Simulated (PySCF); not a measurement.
Gas-phase reaction: 3 AlH₂Cl + AlCl = Al₂H₆ + 2 AlCl₂

Method: PySCF energies plus ideal-gas RRHO corrections (1 bar). † marks an energy on the PBE0/def2-TZVP geometry and frequencies; other levels use their own. MP2 and CCSD(T) freeze the core. Open shells (unrestricted): AlCl₂ (multiplicity 2); the rest are closed-shell singlets. AlH₂Cl, Al₂H₆: computed as isolated molecules; such fragments, hydroxides, amides, oligomers or adducts are transient or little studied in the gas. MP2 isn't extrapolated to the basis-set limit. CCSD(T) isn't extrapolated to the basis-set limit.

MP2/def2-SVP† gives ΔH°(298 K) = 63 kJ.

Task: What do CCSD(T)/def2-TZVPP†, PBE/def2-SVP, ωB97X-V/def2-TZVP† give?

Result: CCSD(T)/def2-TZVPP†: 72 kJ; PBE/def2-SVP: 44 kJ; ωB97X-V/def2-TZVP†: 70 kJ. For scale, ΔH°(298 K) is 63 kJ at this level, 92 kJ at ωB97M-V/def2-TZVP†, and runs from 13 to 92 kJ over the 19 levels computed.
